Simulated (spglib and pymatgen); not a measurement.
Film: HfB4Ir3, P6₃/m (No. 176), a = b = 7.6002 Å, c = 3.5029 Å, α = β = 90.00°, γ = 120.00°.

Substrate: SrTiO3, Pm-3m (No. 221), a = b = c = 3.9127 Å, α = β = γ = 90.00°; face (001).

Q: Find a small coincidence cell for low-index faces of HfB4Ir3 on SrTiO3 (001), and its misfit.

A: Several could match; the one computed here: lattice matching after Zur and McGill, cells up to 250 Å², about 3 % in length and 1 % in angle, strain as put on the film; geometry alone, chemistry at the interface ignored.

| film face | film meshes | substrate meshes | area (Å²) | side 1 (Å) | side 2 (Å) | angle (°) | strain 1 (%) | strain 2 (%) |
|---|---|---|---|---|---|---|---|---|
| (001) | 3 | 10 | 153.1 | 7.83 | 19.95 | 78.7 | +3.0 | -0.8 |
| (100) | 8 | 14 | 214.3 | 7.83 | 27.39 | 90.0 | +3.0 | -2.3 |
| (110) | none | – | – | – | – | – | – | – |
| (101) | none | – | – | – | – | – | – | – |

SrTiO3: Structure: Materials Project mp-5229, relaxed with DFT.

Coordinates from mp-13861 of the Materials Project (computed, not measured). Analysis: spglib and pymatgen, 0.01 Å.
